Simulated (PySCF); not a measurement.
Gas-phase reaction: GeHCl + 2 Cl = GeCl3 + H

Method: PySCF energies (xtb for GFN2) plus ideal-gas RRHO corrections (1 bar). † marks an energy on the PBE0/def2-TZVP geometry and frequencies; other levels use their own. MP2 and CCSD(T) freeze the core. 6-31G* has spherical d functions here. Open shells (unrestricted): Cl (multiplicity 2), GeCl3 (multiplicity 2), H (multiplicity 2); the rest are closed-shell singlets. GFN2 has no spin-polarisation term. Spin-orbit splitting is ignored; it lowers the true energy and changes the entropy of Cl. B3LYP is the form with VWN-RPA correlation. Ge: all electrons, no relativistic terms. GeHCl, GeCl3: computed as isolated molecules; such fragments, hydroxides, amides, oligomers or adducts are transient or little studied in the gas. MP2 isn't extrapolated to the basis-set limit. CCSD(T) isn't extrapolated to the basis-set limit.

```json
[
 {"level": "B3LYP/6-31G*", "ΔH°(298 K), kJ": "-275"},
 {"level": "CCSD(T)/def2-SVP†", "ΔH°(298 K), kJ": "-274"},
 {"level": "GFN2-xTB", "ΔH°(298 K), kJ": "-267"},
 {"level": "HF/def2-TZVP†", "ΔH°(298 K), kJ": "-238"},
 {"level": "MP2/def2-TZVPP†", "ΔH°(298 K), kJ": "[?]"},
 {"level": "PBE/def2-SVP", "ΔH°(298 K), kJ": "[?]"},
 {"level": "PBE0/def2-SVP†", "ΔH°(298 K), kJ": "[?]"},
 {"level": "PBE0/def2-TZVP", "ΔH°(298 K), kJ": "-344"},
 {"level": "LDA/def2-TZVP†", "ΔH°(298 K), kJ": "[?]"},
 {"level": "ωB97X-V/def2-TZVP†", "ΔH°(298 K), kJ": "-331"}
]
```

Complete the blanks.


- MP2/def2-TZVPP†, ΔH°(298 K), kJ: -366
- PBE/def2-SVP, ΔH°(298 K), kJ: -356
- PBE0/def2-SVP†, ΔH°(298 K), kJ: -338
- LDA/def2-TZVP†, ΔH°(298 K), kJ: -425
